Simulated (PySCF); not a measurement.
PySCF input (PW6B95/def2-TZVPD):

```python
from pyscf import gto, scf, dft

mol = gto.M(
    atom='''
    Al   -0.00000000   -0.00000000   -0.68151076
    F     0.00000000    0.00000000    0.98440443
    ''',
    basis='def2-tzvpd',
    charge=0,
    spin=2,
    symmetry='C2v',
    verbose=4,
)

mf = dft.UKS(mol, xc='pw6b95').density_fit(auxbasis='def2-universal-jkfit')
mf.grids.level = 3
mf.conv_tol = 1e-9
mf.max_cycle = 100
mf.max_memory = 1500
mf.kernel()
if not mf.converged:
    mf = mf.newton()
    mf.kernel(mf.make_rdm1())
mf.analyze()
```

End of the output:

```
Extra cycle  E= -342.599005528468  delta_E= -2.73e-11  |g|= 8.68e-06  |ddm|= 1.27e-05
converged SCF energy = -342.599005528468  <S^2> = 2.0007194  2S+1 = 3.0004795
**** SCF Summaries ****
Total Energy =                        -342.599005528467899
Nuclear Repulsion Energy =              37.164997383594297
One-electron Energy =                 -550.554263236839233
Two-electron Energy =                  170.790260324777023
Two-electron Coulomb Energy =          200.282607376169466
DFT Exchange-Correlation Energy =      -29.492347051392443
HOMO-LUMO gap [eV] =                    -0.306764918778474
Wave-function symmetry = B1
alpha occupancy for each irrep:     A1   A2   B1   B2
                                     7    0    3    2
beta  occupancy for each irrep:     A1   A2   B1   B2
                                     6    0    2    2
**** MO energy ****
alpha MO #1 (A1 #1), energy= -56.3855141540812 occ= 1
alpha MO #2 (A1 #2), energy= -24.8453963652038 occ= 1
alpha MO #3 (A1 #3), energy= -4.2717249942468 occ= 1
alpha MO #4 (B2 #1), energy= -2.80359800021573 occ= 1
alpha MO #5 (B1 #1), energy= -2.8006732127817 occ= 1
alpha MO #6 (A1 #4), energy= -2.79937192185638 occ= 1
alpha MO #7 (A1 #5), energy= -1.19245799971686 occ= 1
alpha MO #8 (A1 #6), energy= -0.49984214588698 occ= 1
alpha MO #9 (B1 #2), energy= -0.442719687312665 occ= 1
alpha MO #10 (B2 #2), energy= -0.43988868255911 occ= 1
alpha MO #11 (A1 #7), energy= -0.328632816901845 occ= 1
alpha MO #12 (B1 #3), energy= -0.152766758581021 occ= 1
alpha MO #13 (B2 #3), energy= -0.0809639318516133 occ= 0
alpha MO #14 (A1 #8), energy= -0.0127182262272286 occ= 0
alpha MO #15 (A1 #9), energy= 0.0128322794113088 occ= 0
alpha MO #16 (A2 #1), energy= 0.0565776603534405 occ= 0
alpha MO #17 (A1 #10), energy= 0.0579299246740213 occ= 0
alpha MO #18 (B1 #4), energy= 0.0723854295822117 occ= 0
alpha MO #19 (B2 #4), energy= 0.0732705297326928 occ= 0
alpha MO #20 (A1 #11), energy= 0.0793613561895894 occ= 0
alpha MO #21 (A1 #12), energy= 0.121157176911524 occ= 0
alpha MO #22 (B2 #5), energy= 0.143119405442337 occ= 0
alpha MO #23 (B1 #5), energy= 0.14346550699804 occ= 0
alpha MO #24 (A2 #2), energy= 0.215758560491865 occ= 0
alpha MO #25 (A1 #13), energy= 0.218414259913914 occ= 0
alpha MO #26 (B1 #6), energy= 0.223510782249886 occ= 0
alpha MO #27 (A1 #14), energy= 0.224261228538394 occ= 0
alpha MO #28 (B2 #6), energy= 0.226331236067576 occ= 0
alpha MO #29 (A1 #15), energy= 0.253639592108631 occ= 0
alpha MO #30 (B1 #7), energy= 0.258288100715116 occ= 0
alpha MO #31 (B2 #7), energy= 0.262309229308842 occ= 0
alpha MO #32 (A1 #16), energy= 0.328860055569322 occ= 0
alpha MO #33 (A1 #17), energy= 0.467510974348789 occ= 0
alpha MO #34 (A2 #3), energy= 0.511932304458214 occ= 0
alpha MO #35 (A1 #18), energy= 0.512689100245209 occ= 0
alpha MO #36 (B2 #8), energy= 0.61009340137593 occ= 0
alpha MO #37 (B1 #8), energy= 0.61072635256501 occ= 0
alpha MO #38 (A1 #19), energy= 0.651271979423974 occ= 0
alpha MO #39 (B1 #9), energy= 0.701679166561453 occ= 0
alpha MO #40 (B2 #9), energy= 0.70256511035365 occ= 0
alpha MO #41 (A1 #20), energy= 0.739156060909546 occ= 0
alpha MO #42 (A2 #4), energy= 0.761691500439231 occ= 0
alpha MO #43 (A1 #21), energy= 0.764447175496026 occ= 0
alpha MO #44 (B2 #10), energy= 0.779994054340027 occ= 0
alpha MO #45 (B1 #10), energy= 0.780909203305213 occ= 0
alpha MO #46 (B1 #11), energy= 0.826973092195177 occ= 0
alpha MO #47 (B2 #11), energy= 0.827084652123753 occ= 0
alpha MO #48 (A2 #5), energy= 0.843783004396023 occ= 0
alpha MO #49 (A1 #22), energy= 0.845984875989572 occ= 0
alpha MO #50 (A1 #23), energy= 1.04220095218803 occ= 0
alpha MO #51 (B2 #12), energy= 1.08309829588018 occ= 0
alpha MO #52 (B1 #12), energy= 1.08678694993741 occ= 0
alpha MO #53 (A1 #24), energy= 1.14955277827223 occ= 0
alpha MO #54 (A1 #25), energy= 1.41825038569997 occ= 0
alpha MO #55 (B2 #13), energy= 1.91395420245749 occ= 0
alpha MO #56 (B1 #13), energy= 1.91481072301178 occ= 0
alpha MO #57 (A1 #26), energy= 2.04054738080878 occ= 0
alpha MO #58 (A2 #6), energy= 2.2640894174414 occ= 0
alpha MO #59 (A1 #27), energy= 2.26412484750049 occ= 0
alpha MO #60 (B2 #14), energy= 2.37891789971024 occ= 0
alpha MO #61 (B1 #14), energy= 2.3806617539719 occ= 0
alpha MO #62 (A1 #28), energy= 2.70877352487299 occ= 0
alpha MO #63 (B2 #15), energy= 3.39122197195703 occ= 0
alpha MO #64 (B1 #15), energy= 3.39192817132324 occ= 0
alpha MO #65 (A1 #29), energy= 3.75616771398271 occ= 0
alpha MO #66 (A1 #30), energy= 4.17577222883593 occ= 0
alpha MO #67 (B2 #16), energy= 6.8955252614118 occ= 0
alpha MO #68 (B1 #16), energy= 6.89552596755456 occ= 0
alpha MO #69 (A1 #31), energy= 6.89729536377631 occ= 0
alpha MO #70 (A2 #7), energy= 6.89753875373256 occ= 0
alpha MO #71 (A1 #32), energy= 6.90313550411779 occ= 0
alpha MO #72 (B2 #17), energy= 6.9426335501336 occ= 0
alpha MO #73 (B1 #17), energy= 6.94490426919483 occ= 0
alpha MO #74 (A1 #33), energy= 7.13313850850587 occ= 0
alpha MO #75 (A2 #8), energy= 8.45801973630102 occ= 0
alpha MO #76 (A1 #34), energy= 8.4581201950537 occ= 0
alpha MO #77 (B2 #18), energy= 8.53239729771968 occ= 0
alpha MO #78 (B1 #18), energy= 8.53327599413444 occ= 0
alpha MO #79 (A1 #35), energy= 8.72748866954383 occ= 0
alpha MO #80 (B1 #19), energy= 9.18195152226083 occ= 0
alpha MO #81 (B2 #19), energy= 9.18300252770555 occ= 0
alpha MO #82 (A1 #36), energy= 9.54720285074379 occ= 0
alpha MO #83 (A1 #37), energy= 57.1257572844904 occ= 0
beta  MO #1 (A1 #1), energy= -56.3788078062831 occ= 1
beta  MO #2 (A1 #2), energy= -24.8415894588823 occ= 1
beta  MO #3 (A1 #3), energy= -4.26166876388334 occ= 1
beta  MO #4 (B2 #1), energy= -2.7974258551517 occ= 1
beta  MO #5 (A1 #4), energy= -2.79116329343685 occ= 1
beta  MO #6 (B1 #1), energy= -2.78681983970194 occ= 1
beta  MO #7 (A1 #5), energy= -1.18311505186211 occ= 1
beta  MO #8 (A1 #6), energy= -0.479785485380923 occ= 1
beta  MO #9 (B2 #2), energy= -0.4371063642716 occ= 1
beta  MO #10 (B1 #2), energy= -0.430989111355708 occ= 1
beta  MO #11 (A1 #7), energy= -0.164040161507025 occ= 0
beta  MO #12 (B2 #3), energy= -0.0277706245755232 occ= 0
beta  MO #13 (B1 #3), energy= -0.00190798189301944 occ= 0
beta  MO #14 (A1 #8), energy= 0.0267798063074443 occ= 0
beta  MO #15 (A1 #9), energy= 0.0562621280211396 occ= 0
beta  MO #16 (A1 #10), energy= 0.0923382297320483 occ= 0
beta  MO #17 (A2 #1), energy= 0.0945504261728319 occ= 0
beta  MO #18 (B2 #4), energy= 0.100176166774996 occ= 0
beta  MO #19 (A1 #11), energy= 0.102295585790575 occ= 0
[...]
```

This is an excited triplet: at this geometry the singlet lies 3.28 eV lower at CCSD(T)/CBS(aug-cc-pV(T+d)Z,aug-cc-pV(Q+d)Z).
